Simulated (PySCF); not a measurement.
Gas-phase reaction: 2 CH3SiH2 + C4H8 (isobutene) ⇌ 2 (CH3)3Si

Energies from PySCF, thermal terms from the rigid-rotor harmonic-oscillator model, ideal gas at 1 bar. † marks an energy on the PBE0/def2-TZVP geometry and frequencies; other levels use their own. 6-31G* has spherical d functions here. Open shells (unrestricted): CH3SiH2 (multiplicity 2), (CH3)3Si (multiplicity 2); the rest are closed-shell singlets. B3LYP is the form with VWN-RPA correlation. CH3SiH2, (CH3)3Si: computed as isolated molecules; such fragments, hydroxides, amides, oligomers or adducts are transient or little studied in the gas. The harmonic model lacks anharmonicity and excited electronic states, which grow with temperature; levels with a mode under 35 cm⁻¹ are left out. Internal rotation in CH3SiH2, C4H8 (isobutene), (CH3)3Si is treated as a harmonic vibration of one conformer, which makes the entropy rough.

| level | ΔE electronic, kJ | ΔH°(298 K), kJ | ΔS°(298 K), J/K | ΔG°(1200 K), kJ |
|---|---|---|---|---|
| B3LYP/def2-TZVP† | -212 | -189 | -151 | -19 |
| BLYP/def2-TZVP† | -199 | -176 | -151 | -6 |
| HF/6-31G* | -189 | -166 | -153 | 7 |
| PBE/def2-TZVP† | -235 | -211 | -151 | -42 |
| PBE0/def2-QZVP† | -246 | -223 | -151 | -53 |
| PBE0/def2-SVP† | -229 | -205 | -151 | -36 |
| PBE0/def2-TZVP | -243 | -220 | -151 | -50 |
| LDA/def2-TZVP† | -263 | -240 | -151 | -70 |
| ωB97M-V/def2-TZVP† | -241 | -217 | -151 | -48 |
ΔH° is lowest at LDA/def2-TZVP† and highest at HF/6-31G*. No reference value is set beside these.
